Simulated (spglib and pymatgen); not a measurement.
YCu3Se2ClO8: a form to analyse

Given:

```cif
data_Cl2Cu6O16Se4Y2
_chemical_formula_sum 'Y2 Cu6 Se4 Cl2 O16'
_space_group_name_H-M_alt 'P 1'
_space_group_IT_number 1
_cell_length_a 6.37012
_cell_length_b 9.56992
_cell_length_c 7.06370
_cell_angle_alpha 90.000
_cell_angle_beta 90.000
_cell_angle_gamma 90.000
loop_
_space_group_symop_operation_xyz
  'x, y, z'
loop_
_atom_site_label
_atom_site_type_symbol
_atom_site_fract_x
_atom_site_fract_y
_atom_site_fract_z
_atom_site_occupancy
Y1 Y 0.00000 0.00000 0.26590 1
Y2 Y 0.50000 0.50000 0.73410 1
Cu1 Cu 0.25000 0.75000 0.00000 1
Cu2 Cu 0.75000 0.25000 0.00000 1
Cu3 Cu 0.75000 0.75000 0.00000 1
Cu4 Cu 0.25000 0.25000 0.00000 1
Cu5 Cu 0.50000 0.50000 0.20520 1
Cu6 Cu 0.00000 0.00000 0.79480 1
Se1 Se 0.50000 0.81040 0.40990 1
Se2 Se 0.50000 0.18960 0.40990 1
Se3 Se 0.00000 0.68960 0.59010 1
Se4 Se 0.00000 0.31040 0.59010 1
Cl1 Cl 0.00000 0.50000 0.14850 1
Cl2 Cl 0.50000 0.00000 0.85150 1
O1 O 0.00000 0.86190 0.99700 1
O2 O 0.00000 0.13810 0.99700 1
O3 O 0.50000 0.63810 0.00300 1
O4 O 0.50000 0.36190 0.00300 1
O5 O 0.00000 0.87050 0.57400 1
O6 O 0.00000 0.12950 0.57400 1
O7 O 0.50000 0.62950 0.42600 1
O8 O 0.50000 0.37050 0.42600 1
O9 O 0.28730 0.83800 0.26070 1
O10 O 0.71270 0.16200 0.26070 1
O11 O 0.78730 0.66200 0.73930 1
O12 O 0.21270 0.33800 0.73930 1
O13 O 0.21270 0.66200 0.73930 1
O14 O 0.78730 0.33800 0.73930 1
O15 O 0.71270 0.83800 0.26070 1
O16 O 0.28730 0.16200 0.26070 1
```

Task: Find the space group, the conventional cell and the occupied Wyckoff positions.

Result: Orthorhombic, point group mmm, Pearson symbol oP30; the primitive cell holds 30 atoms. Sites, in one of the equivalent choices of origin:

Space group Pmmn, origin choice 1 (No. 59); a = 6.370 Å, b = 9.570 Å, c = 7.064 Å, α = 90.00°, β = 90.00°, γ = 90.00°

| atom | site | symmetry | x | y | z |
|---|---|---|---|---|---|
| Y | 2a | mm2 | 0.0000 | 0.0000 | 0.2659 |
| Cu | 4c | -1 | 0.2500 | 0.2500 | 0.0000 |
| Cu | 2a | mm2 | 0.0000 | 0.0000 | 0.7948 |
| Se | 4e | m.. | 0.0000 | 0.3104 | 0.5901 |
| Cl | 2b | mm2 | 0.0000 | 0.5000 | 0.1485 |
| O | 4e | m.. | 0.5000 | 0.3619 | 0.0030 |
| O | 4e | m.. | 0.0000 | 0.1295 | 0.5740 |
| O | 8g | 1 | 0.2873 | 0.1620 | 0.2607 |

The structure is the DFT-relaxed one (GGA, GGA+U or r2SCAN) of Materials Project entry mp-581370. Analysis: spglib and pymatgen, 0.01 Å.
